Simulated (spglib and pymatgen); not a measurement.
Space group C2/m (No. 12); a = 10.2473 Å, b = 3.7801 Å, c = 7.3338 Å, α = 90.00°, β = 132.91°, γ = 90.00°

```json
[
 {"atom": "Al", "site": "2a", "symmetry": "2/m", "x": "0.0000", "y": "0.0000", "z": "0.0000"},
 {"atom": "H", "site": "4i", "symmetry": "m", "x": "0.3229", "y": "0.0000", "z": "0.4448"},
 {"atom": "H", "site": "8j", "symmetry": "1", "x": "0.3241", "y": "0.2134", "z": "0.2511"},
 {"atom": "N", "site": "4i", "symmetry": "m", "x": "0.2696", "y": "0.0000", "z": "0.2659"},
 {"atom": "F", "site": "4i", "symmetry": "m", "x": "0.0113", "y": "0.0000", "z": "0.7661"},
 {"atom": "F", "site": "2b", "symmetry": "2/m", "x": "0.0000", "y": "0.5000", "z": "0.0000"}
]
```

Question: Which lines does a powder of this crystal give with Mo Kα radiation (λ = 0.71073 Å)?

Answer: Simulated powder pattern, Mo Kα, λ = 0.71073 Å (kinematic, ideal powder, no thermal factors, no anomalous dispersion; the 30 strongest lines at most, above 1 %, up to 2θ = 45°):

```tsv
2θ (°)	I/Imax (%)	hkl
7.59	100	(001)
7.96	59	(-2 0 1)
10.87	56	(200)
11.14	33	(-2 0 2)
12.08	54	(110)
12.15	53	(-1 1 1)
16.28	19	(-1 1 2)
16.50	9.7	(-3 1 1)
16.64	17	(-3 1 2)
17.01	34	(201)
17.36	11	(-2 0 3)
17.52	19	(-4 0 1)
17.85	7.9	(-4 0 3)
19.61	29	(310)
21.67	35	(020)
21.83	31	(400)
22.38	30	(-4 0 4)
22.99	12	(021)+(-5 1 2)
23.12	11	(-2 2 1)
24.03	8.1	(-6 0 3)
24.31	16	(220)
25.27	8.2	(-3 1 4)
25.41	8.1	(-6 0 4)
27.68	10	(221)
30.69	9.7	(004)
30.96	18	(420)
31.35	18	(-4 2 4)
32.22	7.1	(-8 0 4)
37.89	7.3	(024)
39.17	7.0	(-8 2 4)
```

Coordinates from mp-1228986 of the Materials Project (computed, not measured). (spglib and pymatgen; tolerance 0.01 Å.)
